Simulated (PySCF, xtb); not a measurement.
SiH₂I₂, SMILES I[SiH2]I.

GFN2-xTB (xtb) at its own geometry gives an orbital gap of 5.09 eV and a dipole moment of 5.03 D.

Geometry: B3LYP-D3(BJ)/def2-SVP. The isomer is the one that the SMILES or the coordinates give; other isomers of the formula were not compared. The def2 effective core potentials stand for the cores of I; spin–orbit coupling is left out.

What does M06-2X/def2-TZVPD (PySCF) give? (The exact figures need the calculation; the answer reports its results.)

gap 7.85 eV (levels -8.86 and -1.00 eV), dipole 1.06 D.
